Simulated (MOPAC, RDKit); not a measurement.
Relaxed torsion scan: C16H10S2, SMILES c1ccc2c(-c3cc4sccc4s3)cccc2c1. Scanned: dihedral C4–C5–C6–S13; all other coordinates were relaxed at GFN2-xTB. Points at φ and −φ are mirror images.

Geometry of the scan point at 20° (Å):
```
28

C     -3.8073    -1.6600     0.3963
C     -2.5548    -2.1879     0.7339
C     -1.4293    -1.4134     0.6610
C     -1.4808    -0.0712     0.2316
C     -0.3314     0.7735     0.1177
C      1.0447     0.3046     0.1457
C      2.1482     1.0784     0.4118
C      3.3470     0.3570     0.3218
S      5.0224     0.7373     0.5227
C      5.4511    -0.9032     0.1630
C      4.3860    -1.7038    -0.0964
C      3.1789    -0.9821    -0.0076
S      1.5062    -1.3608    -0.1831
C     -0.5270     2.1125    -0.1793
C     -1.7971     2.6545    -0.3799
C     -2.9000     1.8496    -0.3376
C     -2.7669     0.4817    -0.0283
C     -3.9078    -0.3458     0.0403
H     -4.6855    -2.2866     0.4458
H     -2.4808    -3.2126     1.0669
H     -0.4909    -1.8414     0.9715
H      2.1078     2.1165     0.6835
H      6.4889    -1.1714     0.1671
H      4.4558    -2.7480    -0.3387
H      0.3268     2.7609    -0.2986
H     -1.8908     3.7068    -0.6043
H     -3.8850     2.2462    -0.5362
H     -4.8705     0.0919    -0.1829
```

- MMFF94 // GFN2-xTB (RDKit)
- PM7, restricted, heats of formation // GFN2-xTB (MOPAC)
- PM3, restricted, heats of formation // GFN2-xTB (MOPAC)

Least-squares fit of E(φ) = a0 + Σ (a_n cos nφ + b_n sin nφ), n = 1 to 4, to the 18 scan points, in kJ/mol above the lowest point of each profile (levels whose profile four harmonics don't fit are not listed):

| method | a0 | a1 | b1 | a2 | b2 | a3 | b3 | a4 | b4 | rms of fit |
|---|---|---|---|---|---|---|---|---|---|---|
| MMFF94 | 22.78 | 8.38 | 0.00 | 29.24 | 0.00 | 0.71 | 0.00 | 8.99 | 0.00 | 3.56 |
| PM7 | 12.22 | 4.25 | 0.00 | 14.91 | 0.00 | -0.64 | 0.00 | 4.55 | 0.00 | 1.94 |
| PM3 | 6.54 | 0.73 | 0.00 | 8.59 | 0.00 | -1.21 | 0.00 | 3.23 | 0.00 | 1.26 |
